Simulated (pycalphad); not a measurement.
Computed with pycalphad from the COST 507 light-alloy database (1999), at 1 atm. The data set is of 1999 and partly superseded. Amounts are mole fractions of atoms.

Task: Give the equilibrium state of Al-1.409Sn-7.991Zn (wt.%) at 620 K.

Result: 
```
T = 620.00 K, P = 101325 Pa, N = 1 mol of atoms
G = -21650 J/mol, H = 9031 J/mol, S = 49.49 J/(mol K)  (SER reference)
chemical potentials (J/mol): Al -21097, Sn -37995, Zn -35231
phase             fraction      x(Al)      x(Sn)      x(Zn)
FCC_A1              0.9961     0.9651    0.00025     0.0347
LIQUID              0.0039     0.0697     0.8161     0.1142
```

Task: Give the equilibrium state of Al-1.409Sn-7.991Zn (wt.%) at 400 K.

Result: FCC_A1, fraction 0.987, with <0.01 Sn, 6.0 Zn wt.%; HCP_ZN, fraction 0.010, with 0.02 Sn, 99.90 Zn wt.%; BCT_A5, fraction 0.003, with 99.74 Sn, 0.21 Zn wt.%.

FCC_A1 is fcc; HCP_ZN is hcp (Zn); BCT_A5 is bct (Sn).
